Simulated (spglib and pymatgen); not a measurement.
**Rb2V3O8 in P4bm**

Space group P4bm (No. 100); a = b = 8.902 Å, c = 5.596 Å, α = β = γ = 90.00°

```json
[
 {"atom": "Rb", "site": "4c", "symmetry": "..m", "x": "0.3310", "y": "0.1690", "z": "0.0010"},
 {"atom": "V", "site": "4c", "symmetry": "..m", "x": "0.1340", "y": "0.3660", "z": "0.5261"},
 {"atom": "V", "site": "2a", "symmetry": "4..", "x": "0.0000", "y": "0.0000", "z": "0.5345"},
 {"atom": "O", "site": "2a", "symmetry": "4..", "x": "0.0000", "y": "0.0000", "z": "0.2453"},
 {"atom": "O", "site": "8d", "symmetry": "1", "x": "0.0844", "y": "0.1920", "z": "0.6358"},
 {"atom": "O", "site": "2b", "symmetry": "2.mm", "x": "0.0000", "y": "0.5000", "z": "0.6410"},
 {"atom": "O", "site": "4c", "symmetry": "..m", "x": "0.1306", "y": "0.3694", "z": "0.2320"}
]
```

Question: Do the factor-group analysis of the Γ-point phonons.

Answer: Point group 4mm, 26 atoms in the primitive cell, 78 modes. Γ = 12A1 + 8A2 + 6B1 + 10B2 + 21E. Acoustic: A1 + E. IR active: 11A1 + 20E. Raman active: 11A1 + 6B1 + 10B2 + 20E. Silent: 8A2. (Labels as in phonopy's character tables, standard setting.)

Structure: Materials Project mp-510519, relaxed with DFT. Analysis: spglib and pymatgen, 0.01 Å.
